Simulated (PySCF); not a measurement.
Gas-phase reaction: 3 SiH2Cl + CH3CCl3 = 2 CH3SiHCl2 + SiHCl2

Method: PySCF energies plus ideal-gas RRHO corrections (1 bar). † marks an energy on the PBE0/def2-TZVP geometry and frequencies; other levels use their own. CCSD(T) freezes the core. 6-31G* has spherical d functions here. Open shells (unrestricted): SiH2Cl (multiplicity 2), SiHCl2 (multiplicity 2); the rest are closed-shell singlets. B3LYP is the form with VWN-RPA correlation. SiH2Cl, SiHCl2: computed as isolated molecules; such fragments, hydroxides, amides, oligomers or adducts are transient or little studied in the gas. CCSD(T) isn't extrapolated to the basis-set limit; its ΔH°(298 K) is -805.2 kJ in def2-SVP and -854.0 kJ in def2-TZVPP. The harmonic model lacks anharmonicity and excited electronic states, which grow with temperature; levels with a mode under 35 cm⁻¹ are left out. Internal rotation in CH3CCl3, CH3SiHCl2 is treated as a harmonic vibration of one conformer, which makes the entropy rough.

ΔH° and ΔS° at 298 K: B3LYP/6-31G* -803 kJ, -150 J/K; CCSD(T)/def2-TZVPP† -854 kJ, -150 J/K; HF/def2-TZVP† -803 kJ, -150 J/K.

Task: With the heat capacities included, give log10 K (1 bar) at 500, 600, 1400, 1600, 2500 K from B3LYP/6-31G*, CCSD(T)/def2-TZVPP†, HF/def2-TZVP†.

Result: 
```
T (K)  B3LYP/6-31G*  CCSD(T)/def2-TZVPP†  HF/def2-TZVP†
-----  ------------  -------------------  -------------
500            76.0                 81.4           76.1
600            62.1                 66.6           62.1
1400           22.3                 24.3           22.4
1600           18.6                 20.3           18.7
2500            9.3                 10.5            9.4
```
